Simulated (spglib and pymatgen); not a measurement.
MgSc3Ru2 in P4/mmm

```cif
data_MgRu2Sc3
_chemical_formula_sum 'Mg1 Sc3 Ru2'
_space_group_name_H-M_alt 'P4/mmm'
_space_group_IT_number 123
_space_group_name_Hall '-P 4 2'
_cell_length_a 3.24109
_cell_length_b 3.24109
_cell_length_c 10.83435
_cell_angle_alpha 90.000
_cell_angle_beta 90.000
_cell_angle_gamma 90.000
loop_
_atom_site_label
_atom_site_type_symbol
_atom_site_symmetry_multiplicity
_atom_site_Wyckoff_symbol
_atom_site_fract_x
_atom_site_fract_y
_atom_site_fract_z
_atom_site_occupancy
Mg1 Mg 1 d 0.50000 0.50000 0.50000 1
Sc1 Sc 1 a 0.00000 0.00000 0.00000 1
Sc2 Sc 2 g 0.00000 0.00000 0.28545 1
Ru1 Ru 2 h 0.50000 0.50000 0.15264 1
```

Q: What layers does a cut along (110) meet, and what is the surface unit cell?

A: Surface mesh 4.584 Å × 10.834 Å, angle 90.0°, area 49.66 Å². The stacking repeats (up to a lateral shift) every 2.292 Å. Layers (atoms within 0.1 Å grouped), per mesh:

```tsv
layer	height (Å)	atoms	gap to next (Å)
1	0.00	Mg Ru2 Sc3	2.29
```

Structure: Materials Project mp-1018799, relaxed with DFT. (spglib and pymatgen; tolerance 0.01 Å.)
